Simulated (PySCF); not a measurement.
Gas-phase reaction: 2 GaBr₃ + GaH₃ = 3 GaH + 3 Br₂

Computed with PySCF (xtb for GFN2) and rigid-rotor harmonic-oscillator thermochemistry at 1 bar. † marks an energy on the PBE0/def2-TZVP geometry and frequencies; other levels use their own. MP2 and CCSD(T) freeze the core. 6-31G* has spherical d functions here. All species are closed-shell singlets. B3LYP is the form with VWN-RPA correlation. Br, Ga: all electrons, no relativistic terms. GaH₃, GaH: computed as isolated molecules; such fragments, hydroxides, amides, oligomers or adducts are transient or little studied in the gas. MP2 isn't extrapolated to the basis-set limit; its ΔH°(298 K) is 1387.2 kJ in def2-SVP and 1366.3 kJ in def2-TZVPP. CCSD(T) isn't extrapolated to the basis-set limit; its ΔH°(298 K) is 1275.9 kJ in def2-SVP and 1273.2 kJ in def2-TZVPP. The harmonic model lacks anharmonicity and excited electronic states, which grow with temperature; levels with a mode under 35 cm⁻¹ are left out. Soft modes under 120 cm⁻¹ make the harmonic entropy rough for GaBr₃.

ΔH° and ΔS° at 298 K: B3LYP/6-31G* 1105 kJ, 395 J/K; B3LYP/def2-TZVP† 1121 kJ, 395 J/K; CCSD(T)/def2-SVP† 1276 kJ, 395 J/K; GFN2-xTB 964 kJ, 390 J/K; M06-2X/def2-TZVP† 1268 kJ, 395 J/K; MP2/def2-SVP† 1387 kJ, 395 J/K.

With the heat capacities included, give log10 K (1 bar) at 800, 1200, 1600, 1800, 2000 K from B3LYP/6-31G*, B3LYP/def2-TZVP†, CCSD(T)/def2-SVP†, GFN2-xTB, M06-2X/def2-TZVP†, MP2/def2-SVP†.


```
T (K)  B3LYP/6-31G*  B3LYP/def2-TZVP†  CCSD(T)/def2-SVP†  GFN2-xTB  M06-2X/def2-TZVP†  MP2/def2-SVP†
-----  ------------  ----------------  -----------------  --------  -----------------  -------------
800           -51.7             -52.8              -62.8     -42.7              -62.3          -70.1
1200          -27.9             -28.6              -35.3     -21.9              -34.9          -40.1
1600          -16.0             -16.6              -21.6     -11.6              -21.3          -25.2
1800          -12.1             -12.6              -17.1      -8.1              -16.8          -20.3
2000           -9.0              -9.4              -13.4      -5.4              -13.2          -16.4
```
